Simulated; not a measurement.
## Lattice and modes of Si(1−x)Ge(x) (diamond type start)

Aim: how do volume and zone-centre modes change with x in Si(1−x)Ge(x) (diamond type start)?

Calculated with an electronic-structure code; DFT PBEsol, scalar-relativistic, plane waves, PAW; PAW set soft_1.

## 1. The structure

Symmetry: Fd-3m, No. 227, cubic system. Conventional cell: a = 5.660 Å, b = 5.660 Å, c = 5.660 Å, α = 90.00°, β = 90.00°, γ = 90.00°. Nearest to Ge lie 4 Ge at 2.45 Å.

## 2. First relaxation: x = 1

The cell for x = 1 and its atoms are relaxed from a typed start.

Contents of input.yaml:

```yaml
crystal:
  lattice:
    - [5.66, 0.0, 0.0]
    - [0.0, 5.66, 0.0]
    - [0.0, 0.0, 5.66]
  atoms:
    - { symbol: Ge, position: [0.0, 0.0, 0.0] }
    - { symbol: Ge, position: [0.5, 0.5, 0.0] }
    - { symbol: Ge, position: [0.5, 0.0, 0.5] }
    - { symbol: Ge, position: [0.0, 0.5, 0.5] }
    - { symbol: Ge, position: [0.25, 0.25, 0.25] }
    - { symbol: Ge, position: [0.75, 0.75, 0.25] }
    - { symbol: Ge, position: [0.75, 0.25, 0.75] }
    - { symbol: Ge, position: [0.25, 0.75, 0.75] }
kpoints:
  mp_grid: { grid: [6, 6, 6], shift: [0.5, 0.5, 0.5] }
hamiltonian:
  xc: pbesol
  pseudopotentials: { kind: paw, paw: { folder: soft_1 }, xc_functional: pbe }
scf:
  occupations: { method: gaussian, width: 0.02 }
output:
  forces: true
  stress: true
  eigenvalues: true
relax:
  adjacent_minimum: "off"
  f_tol: 0.004
  max_steps: 80
  cell: { stress_tol: 0.04 }
```

Started as:

```sh
$ dft run input.yaml --threads 8 --pin off --max-ram 16384MiB --backend cpu --events-out ev --progress --plain --runs-dir out
```

Numbers of over 12 decimals in the logs are rounded to 6 here.

What it wrote:

```text
Engine: dft, aarch64-unknown-linux-gnu
Pseudopotentials: kind: paw
Pseudopotential: Ge, paw, valence charge 14, recommended cutoff 420 eV (normal), soft_1/Ge.paw
Functional definition: PBEsol
  exchange = pbesol_x
  correlation = pbesol_c
Crystal: 8 atoms, lattice volume = 181.321 Å³
[...]
- [5.674903, 0, 0]
    - [0, 5.674903, 0]
    - [0, 0, 5.674903]
  atoms:
    - { symbol: Ge, position: [0, 0, 0] }
    - { symbol: Ge, position: [0.5, 0.5, 0] }
    - { symbol: Ge, position: [0.5, 0, 0.5] }
    - { symbol: Ge, position: [0, 0.5, 0.5] }
    - { symbol: Ge, position: [0.25, 0.25, 0.25] }
    - { symbol: Ge, position: [0.750000, 0.750000, 0.25] }
    - { symbol: Ge, position: [0.750000, 0.25, 0.750000] }
    - { symbol: Ge, position: [0.25, 0.750000, 0.750000] }
[key lines of the parts left out:]
SCF converged after 5 iterations
Free energy (F): -34028.026163 eV
Fermi energy:    8.281837 eV
P = ⅓ Tr σ = 0.0018 GPa (0.018 kbar)
```

The job ended after 5.7 s (8 threads of Arm Neoverse V2, shared host; peak memory 0.83 GiB; 35 s of CPU time).

Relaxation path:

```
step  energy less that of the first step (eV)  largest force component (eV/Å)  pressure (GPa)  volume (Å³)
   1                                   0.0000                          0.0000            0.55       181.32
   2                                  -0.0022                          0.0000            0.07       182.58
   3                                  -0.0022                          0.0000            0.00       182.76
  4*                                  -0.0025                          0.0000            0.00       182.76
```

Relaxation steps marked * repeat the geometry before them on a plane-wave basis chosen anew for their cell, so energy and pressure can jump there.

The run keeps the 192 symmetry operations that it works with, so distortions that break them were not tested.

```
conventional cell, symmetrised  before  after  change
                         a (Å)   5.660  5.675  +0.3 %
                         b (Å)   5.660  5.675  +0.3 %
                         c (Å)   5.660  5.675  +0.3 %
              volume (Å³/atom)   22.67  22.84  +0.8 %
```

Numbers from this step:

- pressure: 0.001850 GPa
- gap on the k-mesh: 0.3141 eV
- volume per atom: 22.84 Å³

The relaxation ends at 22.84 Å³/atom.

The cell grew by 0.8 % in volume.

## 3. Relaxation of a member: x = 1

The relaxation for x = 1 is finished with tight tolerances.

input.yaml, the sections that differ from step 2:

```yaml
crystal:
  lattice:
    - [5.6749028432, 0.0, 0.0]
    - [0.0, 5.6749028432, 0.0]
    - [0.0, 0.0, 5.6749028432]
  atoms:
    - { symbol: Ge, position: [0.0, 0.0, 0.0] }
    - { symbol: Ge, position: [0.5, 0.5, 0.0] }
    - { symbol: Ge, position: [0.5, 0.0, 0.5] }
    - { symbol: Ge, position: [0.0, 0.5, 0.5] }
    - { symbol: Ge, position: [0.25, 0.25, 0.25] }
    - { symbol: Ge, position: [0.75, 0.75, 0.25] }
    - { symbol: Ge, position: [0.75, 0.25, 0.75] }
    - { symbol: Ge, position: [0.25, 0.75, 0.75] }
scf:
  occupations: { method: fixed }
relax:
  adjacent_minimum: "off"
  f_tol: 0.001
  max_steps: 60
  cell: { stress_tol: 0.01 }
# kpoints, hamiltonian, output: as in step 2
```

What it wrote:

```text
[...]
Crystal: 8 atoms, lattice volume = 182.758 Å³
Basis set: ecut = 420 eV, 3575 PW (Γ), exchange–correlation on 80×80×80 points (8 copies of the dense FFT grid, shifted against one another)
Bands: 68, of which v1, the nominal top of the filled ones, is band 56 counted from 1 (55 counted from 0)
Symmetry: 192 space group operations
[...]
k-points: 10 of 216
[...]
- [0.0, 5.6749028432, 0.0]
    - [0.0, 0.0, 5.6749028432]
  atoms:
    - { symbol: Ge, position: [0.0, 0.0, 0.0] }
    - { symbol: Ge, position: [0.5, 0.5, 0.0] }
    - { symbol: Ge, position: [0.5, 0.0, 0.5] }
    - { symbol: Ge, position: [0.0, 0.5, 0.5] }
    - { symbol: Ge, position: [0.25, 0.25, 0.25] }
    - { symbol: Ge, position: [0.750000, 0.750000, 0.25] }
    - { symbol: Ge, position: [0.750000, 0.25, 0.750000] }
    - { symbol: Ge, position: [0.25, 0.750000, 0.750000] }
[key lines of the parts left out:]
SCF converged after 5 iterations
Free energy (F): -34028.026163 eV
Fermi energy:    8.124340 eV
P = ⅓ Tr σ = 0.0019 GPa (0.019 kbar)
```

Elapsed: 3.5 s, on 8 threads; peak memory 0.82 GiB.

Little changed from the start: no atom moved by 0.005 Å and no cell edge by 0.1 %.

The forces vanish by symmetry.

## 4. Zone-centre modes of the member: x = 1

The zone-centre modes follow for x = 1. This cell is a multiple of the primitive cell of the parent lattice, whose zone-edge modes fold onto its centre.

input.yaml, as its differences from that of step 3:

```diff
@@ -22,9 +22,4 @@
 output:
-  forces: true
-  stress: true
   eigenvalues: true
-relax:
-  adjacent_minimum: "off"
-  f_tol: 0.001
-  max_steps: 60
-  cell: { stress_tol: 0.01 }
+phonons:
+  method: dfpt
```

What it wrote:

```text
zone centre: on kpoints.mp_grid the ground state, and the responses unless they are solved on pairs of k-points, stand on 18 of the mesh's 216 k-points, reduced under 8 symmetry operations, with k and −k counted as one. Each operation leaves every solved displacement unchanged or reverses it
[...]
Crystal: 8 atoms, lattice volume = 182.758 Å³
Basis set: ecut = 420 eV, 3575 PW (Γ), exchange–correlation on 80×80×80 points (8 copies of the dense FFT grid, shifted against one another)
Bands: 68, of which v1, the nominal top of the filled ones, is band 56 counted from 1 (55 counted from 0)
Symmetry: 192 space group operations
k-points: 18 of 216 (irreducible under 8 space group operations, time reversal used)
[...]
SCF iter   1: F=—  HF=-34028.308967 eV  |F-HF|=—  |Δ(HF+E_count)|=         —  Δρ=3.51e-2  dr2=1.79e0  ethr=3.10e-3  ⟨swp⟩=4.6  Hψ=3729  notcnv=0  defer=153
[...]
SCF iter   8: F=-34028.026163 eV  HF=-34028.026163 eV  |F-HF|=3.35e-10  |Δ(HF+E_count)|=   1.01e-7  Δρ=2.53e-7  dr2=8.87e-11  ethr=1.00e-12  ⟨swp⟩=11.9  Hψ=8608  notcnv=0
SCF 1 converged in 8 iterations: F = -34028.026163 eV  dr2 = 8.87e-11
[...]
DFPT response loops at Γ: preconditioner auto → Resta (q_TF=auto, 2.514 Å⁻¹)  ε∞=13.8 (no band partly filled); β = 1.00, the filter's whole step (`scf.mixing.beta` (0.50) is not read by the response loops at its default; to damp them type it under 1.00, their step now; it binds the ground state too); Broyden in place of MSR1
SCF converged after 8 iterations
Free energy (F): -34028.026163 eV
[...]
Internal energy: -34028.026163 eV  (E = F + TS)
E sigma→0 (E₀):  -34028.026163 eV
Fermi energy:    8.124339 eV
[...]
--- Band table (eV; the first three rows and the last of 18) ---
  k-point 0: bands = [... 52 lower, 5.3144, 6.7138, 8.1243, 8.1243, 9.0058, 9.0058, 9.0058, 9.1768, ... 8 higher]
  k-point 1: bands = [... 52 lower, 5.4414, 5.5457, 7.4270, 7.4922, 9.0693, 9.7007, 9.7007, 10.0437, ... 8 higher]
  k-point 2: bands = [... 52 lower, 5.7686, 5.9983, 6.5464, 6.6467, 9.3463, 9.8329, 10.7724, 11.0399, ... 8 higher]
  k-point 17: bands = [... 52 lower, 6.7272, 6.7272, 6.9559, 6.9559, 8.4385, 9.1537, 9.1537, 9.1537, ... 8 higher]
--- Phonons (Γ-DFPT): 1 representative perturbation + reference, on 18 of 216 k-points (Σ response iterations 3) ---
  k mesh reduced under 8 symmetry operations, with k and −k counted as one. Each operation leaves every solved displacement unchanged or reverses it
  ASR residual: 4.367e-5 → 0.000e0 eV/Å²; symmetrization residual: 1.894e-12 eV/Å²
  ASR residual per site (eV/Å²): 4.37e-5 4.37e-5 4.37e-5 4.37e-5 4.37e-5 4.37e-5 4.37e-5 4.37e-5
  Γ frequencies (cm⁻¹): 0.00 0.00 0.00 71.50 71.50 71.50 71.50 71.50 71.50 230.21 230.21 230.21 230.21 230.21 230.21 261.48 261.48 261.48 261.48 261.48 261.48 289.20 289.20 289.20
  non-analytic LO–TO correction: not included (Born effective charges unavailable; polar crystals: no LO–TO splitting at Γ)
```

Elapsed: 10 s, on 8 threads; peak memory 1.4 GiB.

The column dr2 measures how far the density is from self-consistency, as an energy; F and HF (Harris–Foulkes) agree once it is small.

This step gave:

```
sum-rule residual before enforcement                            : 4.37e-5 eV/Å²
highest mode at the zone centre of this cell (no LO-TO term)    : 289.2 cm⁻¹
lowest mode at the zone centre of this cell, translations apart : 71.5 cm⁻¹
```

Patterns of degenerate modes are one choice out of their space. Modes at Γ:

```
mode  frequency (cm⁻¹)
   1               0.0
   2               0.0
   3               0.0
   4              71.5
   5              71.5
   6              71.5
   7              71.5
   8              71.5
   9              71.5
  10             230.2
  11             230.2
  12             230.2
  13             230.2
  14             230.2
  15             230.2
  16             261.5
  17             261.5
  18             261.5
  19             261.5
  20             261.5
  21             261.5
  22             289.2
  23             289.2
  24             289.2
```

Displacements in mode 5 (71.5 cm⁻¹), the largest set to 1:
```
Ge1  0.00 -0.12  0.13
Ge2  0.53 -0.10 -0.13
Ge3 -0.53  0.12 -1.00
Ge4  0.00  0.10  1.00
Ge5 -0.55  0.83 -0.27
Ge6  0.33 -0.30  0.27
Ge7 -0.33 -0.83 -0.25
Ge8  0.55  0.30  0.25
```

Displacements in mode 23 (289.2 cm⁻¹), the largest set to 1:
```
Ge1 -1.00 -0.04 -0.01
Ge2 -1.00 -0.04 -0.01
Ge3 -1.00 -0.04 -0.01
Ge4 -1.00 -0.04 -0.01
Ge5  1.00  0.04  0.01
Ge6  1.00  0.04  0.01
Ge7  1.00  0.04  0.01
Ge8  1.00  0.04  0.01
```

With the three translations set apart, the lowest mode of the cell is real, 71.5 cm⁻¹, and the highest lies at 289.2 cm⁻¹.

## 5. First relaxation: x = 0.625

The cell for x = 0.625 and its atoms are relaxed from a typed start.

System of this step: Si3Ge5. It takes space group Cmm2 (No. 35, orthorhombic). The conventional cell has a = 7.882 Å, b = 7.882 Å, c = 5.574 Å, α = 90.00°, β = 90.00°, γ = 90.00°. Si has 2 Ge at 2.41 Å and 2 Si at 2.41 Å nearest. Nearest to Si lie 3 Ge at 2.41 Å and 1 Si at 2.41 Å. Nearest to Ge lie 2 Ge at 2.41 Å and 2 Si at 2.41 Å. Nearest to Ge lie 2 Si at 2.41 Å and 2 Ge at 2.41 Å. Ge has 3 Ge at 2.41 Å and 1 Si at 2.41 Å nearest. Farther neighbours are not listed.

Contents of input.yaml:

```yaml
crystal:
  lattice:
    - [5.57375, 0.0, 0.0]
    - [0.0, 5.57375, 0.0]
    - [0.0, 0.0, 5.57375]
  atoms:
    - { symbol: Si, position: [0.0, 0.5, 0.5] }
    - { symbol: Si, position: [0.75, 0.25, 0.75] }
    - { symbol: Si, position: [0.25, 0.75, 0.75] }
    - { symbol: Ge, position: [0.0, 0.0, 0.0] }
    - { symbol: Ge, position: [0.5, 0.5, 0.0] }
    - { symbol: Ge, position: [0.5, 0.0, 0.5] }
    - { symbol: Ge, position: [0.25, 0.25, 0.25] }
    - { symbol: Ge, position: [0.75, 0.75, 0.25] }
kpoints:
  mp_grid: { grid: [6, 6, 6], shift: [0.5, 0.5, 0.5] }
hamiltonian:
  xc: pbesol
  pseudopotentials: { kind: paw, paw: { folder: soft_1 }, xc_functional: pbe }
scf:
  occupations: { method: gaussian, width: 0.02 }
output:
  forces: true
  stress: true
  eigenvalues: true
relax:
  adjacent_minimum: "off"
  f_tol: 0.004
  max_steps: 80
  cell: { stress_tol: 0.04 }
```

What it wrote:

```text
[...]
Crystal: 8 atoms, lattice volume = 173.158 Å³
Basis set: ecut = 420 eV, 3407 PW (Γ), exchange–correlation on 80×80×80 points (8 copies of the dense FFT grid, shifted against one another)
Bands: 50, of which v1, the nominal top of the filled ones, is band 41 counted from 1 (40 counted from 0)
Symmetry: 4 space group operations
[...]
k-points: 36 of 216 (time reversal used)
[...]
- [0, 0, 5.573368]
  atoms:
    - { symbol: Si, position: [0, 0.500000, 0.505442] }
    - { symbol: Si, position: [0.752679, 0.252679, 0.747370] }
    - { symbol: Si, position: [0.247321, 0.747321, 0.747370] }
    - { symbol: Ge, position: [0, 0, -0.00585168] }
    - { symbol: Ge, position: [0.5, 0.5, -0.00585168] }
    - { symbol: Ge, position: [0.500000, 0, 0.505763] }
    - { symbol: Ge, position: [0.247151, 0.252849, 0.252880] }
    - { symbol: Ge, position: [0.752849, 0.747151, 0.252880] }
[key lines of the parts left out:]
SCF converged after 5 iterations
Free energy (F): -23131.905926 eV
Fermi energy:    7.801510 eV
P = ⅓ Tr σ = -0.0041 GPa (-0.041 kbar)
```

Elapsed: 25 s, on 8 threads; peak memory 0.78 GiB.

Relaxation path:

```
step  energy less that of the first step (eV)  largest force component (eV/Å)  pressure (GPa)  volume (Å³)
   1                                   0.0000                          0.4978            0.06       173.16
   2                                  -0.0522                          0.0522           -0.05       173.28
   3                                  -0.0528                          0.0059           -0.02       173.19
   4                                  -0.0528                          0.0014            0.00       173.16
  5*                                  -0.0528                          0.0014            0.00       173.16
```

Relaxation steps marked * repeat the geometry before them on a plane-wave basis chosen anew for their cell, so energy and pressure can jump there.

Forces are held to the 4 operations that the run works with; a distortion that breaks them can't arise in this run.

```
conventional cell, symmetrised  before  after  change
                         a (Å)   7.882  7.881  -0.0 %
                         b (Å)   7.882  7.885  +0.0 %
                         c (Å)   5.574  5.573  -0.0 %
              volume (Å³/atom)   21.64  21.65  +0.0 %
```

The atoms that moved most (Å, as changes of fractional coordinates times the final cell):

```
atom      dx      dy      dz  length
 Ge4   0.000   0.000  -0.033   0.033
 Ge5   0.000   0.000  -0.033   0.033
 Ge6   0.000   0.000   0.032   0.032
 Si1   0.000   0.000   0.030   0.030
 Ge7  -0.016   0.016   0.016   0.028
 Ge8   0.016  -0.016   0.016   0.028
 Si3  -0.015  -0.015  -0.015   0.026
 Si2   0.015   0.015  -0.015   0.026
```

The relaxation ends at 21.65 Å³/atom.

## 6. Relaxation of a member: x = 0.625

The relaxation for x = 0.625 is finished with tight tolerances.

input.yaml, the sections that differ from step 5:

```yaml
crystal:
  lattice:
    - [5.5739884435, -0.0016103022, 0.0]
    - [-0.0016103022, 5.5739884435, 0.0]
    - [0.0, 0.0, 5.573368445]
  atoms:
    - { symbol: Si, position: [0.0, 0.5, 0.5054419544] }
    - { symbol: Si, position: [0.7526791151, 0.2526791151, 0.747369663] }
    - { symbol: Si, position: [0.2473208849, 0.7473208849, 0.747369663] }
    - { symbol: Ge, position: [0.0, 0.0, -0.0058516784] }
    - { symbol: Ge, position: [0.5, 0.5, -0.0058516784] }
    - { symbol: Ge, position: [0.5, 0.0, 0.5057627223] }
    - { symbol: Ge, position: [0.247150944, 0.252849056, 0.2528796771] }
    - { symbol: Ge, position: [0.752849056, 0.747150944, 0.2528796771] }
scf:
  occupations: { method: fixed }
relax:
  adjacent_minimum: "off"
  f_tol: 0.001
  max_steps: 60
  cell: { stress_tol: 0.01 }
# kpoints, hamiltonian, output: as in step 5
```

What it wrote:

```text
[...]
Crystal: 8 atoms, lattice volume = 173.161 Å³
Basis set: ecut = 420 eV, 3407 PW (Γ), exchange–correlation on 80×80×80 points (8 copies of the dense FFT grid, shifted against one another)
Bands: 50, of which v1, the nominal top of the filled ones, is band 41 counted from 1 (40 counted from 0)
Symmetry: 4 space group operations
[...]
k-points: 36 of 216 (time reversal used)
[...]
- [0, 0, 5.573223]
  atoms:
    - { symbol: Si, position: [0, 0.5, 0.505438] }
    - { symbol: Si, position: [0.752684, 0.252684, 0.747381] }
    - { symbol: Si, position: [0.247316, 0.747316, 0.747381] }
    - { symbol: Ge, position: [0, 0, -0.00587765] }
    - { symbol: Ge, position: [0.5, 0.5, -0.00587765] }
    - { symbol: Ge, position: [0.5, 0, 0.505747] }
    - { symbol: Ge, position: [0.247146, 0.252854, 0.252904] }
    - { symbol: Ge, position: [0.752854, 0.747146, 0.252904] }
[key lines of the parts left out:]
SCF converged after 7 iterations
Free energy (F): -23131.905928 eV
Fermi energy:    7.493976 eV
P = ⅓ Tr σ = -0.0005 GPa (-0.005 kbar)
```

Wall time 21 s (8 threads); peak memory 0.76 GiB; 2.5 min of CPU time.

Little changed from the start: no atom moved by 0.005 Å and no cell edge by 0.1 %.

The largest force component left is 0.25 meV/Å.

## 7. Zone-centre modes of the member: x = 0.625

The zone-centre modes follow for x = 0.625. This cell is a multiple of the primitive cell of the parent lattice, whose zone-edge modes fold onto its centre.

input.yaml, the sections that differ from step 6:

```yaml
crystal:
  lattice:
    - [5.5739332644, -0.0021034134, 0.0]
    - [-0.0021034134, 5.5739332644, 0.0]
    - [0.0, 0.0, 5.5732226922]
  atoms:
    - { symbol: Si, position: [0.0, 0.5, 0.505437577] }
    - { symbol: Si, position: [0.7526844631, 0.2526844631, 0.7473814138] }
    - { symbol: Si, position: [0.2473155369, 0.7473155369, 0.7473814138] }
    - { symbol: Ge, position: [0.0, 0.0, -0.005877652] }
    - { symbol: Ge, position: [0.5, 0.5, -0.005877652] }
    - { symbol: Ge, position: [0.5, 0.0, 0.5057470188] }
    - { symbol: Ge, position: [0.2471455767, 0.2528544233, 0.2529039404] }
    - { symbol: Ge, position: [0.7528544233, 0.7471455767, 0.2529039404] }
output:
  eigenvalues: true
phonons:
  method: dfpt
# kpoints, hamiltonian, scf: as in step 6
# relax: removed
```

What it wrote:

```text
[...]
Crystal: 8 atoms, lattice volume = 173.153 Å³
Basis set: ecut = 420 eV, 3407 PW (Γ), exchange–correlation on 80×80×80 points (8 copies of the dense FFT grid, shifted against one another)
Bands: 50, of which v1, the nominal top of the filled ones, is band 41 counted from 1 (40 counted from 0)
Symmetry: 4 space group operations
k-points: 108 of 216 (irreducible under 1 space group operation, time reversal used)
[...]
--- Phonons (Γ-DFPT): 11 representative perturbations + reference, on 108 of 216 k-points (Σ response iterations 49) ---
  k mesh reduced under 1 symmetry operation, with k and −k counted as one. Each operation leaves every solved perturbation unchanged. A smaller set is not used because it would not reduce the number of displacements times k-points to solve
  ASR residual: 3.726e-5 → 0.000e0 eV/Å²; symmetrization residual: 1.509e-5 eV/Å²
[...]
[key lines of the parts left out:]
SCF converged after 11 iterations
Free energy (F): -23131.905928 eV
Fermi energy:    7.493976 eV
```

Elapsed: 3.5 min, on 8 threads; peak memory 3.1 GiB; 25 min of CPU time.

Without the LO-TO term. Patterns of degenerate modes are one choice out of their space. Modes at Γ, with each element's share of the kinetic energy:

```
mode  frequency (cm⁻¹)  Si %  Ge %
   1               0.0    19    81
   2               0.0    19    81
   3               0.0    19    81
   4              74.3     5    95
   5              81.6     9    91
   6              87.5    22    78
   7              91.5    19    81
   8              95.4    26    74
   9             111.0    51    49
  10             245.6     1    99
  11             248.1     3    97
  12             255.9     2    98
  13             264.0     5    95
  14             267.5    30    70
  15             273.9     1    99
  16             278.7     5    95
  17             309.3    66    34
  18             366.8    77    23
  19             370.5    75    25
  20             378.7    89    11
  21             384.8    87    13
  22             402.7    77    23
  23             440.0    96     4
  24             456.9    98     2
```

With the three translations set apart, the lowest mode of the cell is real, 74.3 cm⁻¹, and the highest lies at 456.9 cm⁻¹.

Between step 4 and this run (Si3Ge5 and x 0.625) the value for the highest mode at the zone centre of this cell (no LO-TO term) moves from 289 cm⁻¹ to 457 cm⁻¹ (+58 %).

(Continued in part 2 of 2.)

[Logs are printed without paths, hosts, clocks, repeated set-up lines and the standing remarks that a program may print on its own settings, such as how far it seeks lower states.]

[Hosts, paths, dates, database ids (printed as entryN), source tags and the programs' standing remarks are cut or masked in the printed files.]
